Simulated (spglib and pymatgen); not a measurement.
## Dy2Si3Rh: one structure

A powder of Dy2Si3Rh is hexagonal.

Simulated powder pattern, Cu Kα, λ = 1.54184 Å (kinematic, ideal powder, no thermal factors, no anomalous dispersion; the 18 strongest lines at most, above 1 %, up to 2θ = 90°):

| 2θ (°) | I/Imax (%) |
|---|---|
| 12.49 | 4.6 |
| 21.72 | 5.8 |
| 22.48 | 4.7 |
| 25.14 | 31 |
| 33.97 | 100 |
| 35.38 | 3.2 |
| 44.28 | 36 |
| 45.89 | 9.8 |
| 50.21 | 3.7 |
| 51.59 | 4.3 |
| 53.03 | 9.9 |
| 56.96 | 22 |
| 65.67 | 19 |
| 71.50 | 3.8 |
| 74.86 | 18 |
| 77.20 | 8.0 |
| 81.50 | 5.6 |
| 88.09 | 4.2 |

Task: What lattice and cell parameters give these lines?

Result: Centring P, a = b = 8.182 Å, c = 7.911 Å, α = β = 90.00°, γ = 120.00°. Lines: 12.49° (1 0 -1 0), 21.72° (1 1 -2 0), 22.48° (0002), 25.14° (2 0 -2 0), 33.97° (2 0 -2 2), 35.38° (2 1 -3 1), 44.28° (2 2 -4 0), 45.89° (0004), 50.21° (2 2 -4 2), 51.59° (4 0 -4 0), 53.03° (2 0 -2 4), 56.96° (4 0 -4 2), 65.67° (2 2 -4 4), 71.50° (4 0 -4 4), 74.86° (4 2 -6 2), 77.20° (2 0 -2 6), 81.50° (6 0 -6 0), 88.09° (4 2 -6 4). The structure behind the pattern has space group P6₃/mmc (No. 194); the lines alone need not fix it.

Structure: Materials Project mp-1191528, relaxed with DFT. Worked out with spglib and pymatgen to 0.01 Å.
